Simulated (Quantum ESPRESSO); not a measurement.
**Sr in BaO: quadrupolar couplings**

Host, cell and atoms relaxed with PBE and no dispersion term (field gradients by a PBE PAW density (pw.x of a modified build of Quantum ESPRESSO, JTH datasets) with the all-electron reconstruction of Petrilli and co-workers, 22.5 Ha, k-mesh 4×4×4 through Γ):

```csv
site,site symmetry,Vzz (a.u.),η_Q,∣C_Q∣ (MHz)
"Ba (atoms 1, 3, 5, 7)",m-3m,0,–,0 (¹³⁷Ba)
"O (atoms 2, 4, 6, 8)",m-3m,0,–,0 (¹⁷O)
```

Its cell: a = 5.606 Å, b = 5.606 Å, c = 5.606 Å, α = 90.00°, β = 90.00°, γ = 90.00°.

Changed cell (atom 1 is the new one; 22.5 Ha, k-mesh 4×4×4 through Γ):

```xyz
8
Lattice="5.5193 0.0000 0.0000 0.0000 5.5193 0.0000 0.0000 0.0000 5.5193" Properties=species:S:1:pos:R:3 pbc="T T T"
Sr     0.0000     0.0000     0.0000
O      2.7597     0.0000     0.0000
Ba     0.0000     2.7597     2.7597
O      2.7597     2.7597     2.7597
Ba     2.7597     0.0000     2.7597
O      0.0000     0.0000     2.7597
Ba     2.7597     2.7597     0.0000
O      0.0000     2.7597     0.0000
```
The cell was made here from a computed Materials Project entry: one of 4 Ba replaced by Sr, cell and atoms relaxed (PBE without dispersion, pw.x of Quantum ESPRESSO, symmetry kept). The parent is BaO in Fm-3m. The swapped cell is a model, not a known phase. Stability against distortions was not tested.

Quadrupole moments taken as inputs (sizes, barn, from the tables of PySCF and pymatgen): ¹³⁷Ba 0.245, ¹⁷O 0.0256, ⁸⁷Sr 0.305.

Principal values are ordered |Vxx| ≤ |Vyy| ≤ |Vzz|, η = (Vxx − Vyy)/Vzz, and C_Q = eQVzz/h is given by its size. Cores are frozen. Against all-electron runs on small test molecules, this scheme's |Vzz| missed by −2 to +6 % on O. Ba had no test against all-electron runs. Spin–orbit coupling is left out, a limit on Ba.

**Question.** What do the sites of the changed cell show?

**Answer.** 
```json
[
 {"site": "Sr (atom 1)", "distance to atom 1 (Å)": "–", "Vzz (a.u.)": "0", "η_Q": "–", "∣C_Q∣ (MHz)": "0"},
 {"site": "O1 (atoms 2, 6, 8)", "distance to atom 1 (Å)": "2.76", "Vzz (a.u.)": "0.293", "η_Q": "0.00", "∣C_Q∣ (MHz)": "1.76"},
 {"site": "Ba (atoms 3, 5, 7)", "distance to atom 1 (Å)": "3.90", "Vzz (a.u.)": "-0.031", "η_Q": "0.00", "∣C_Q∣ (MHz)": "1.76"},
 {"site": "O2 (atom 4)", "distance to atom 1 (Å)": "4.78", "Vzz (a.u.)": "0", "η_Q": "–", "∣C_Q∣ (MHz)": "0"}
]
```
The swap repeats in every cell, so this is an ordered compound and not a dilute impurity.
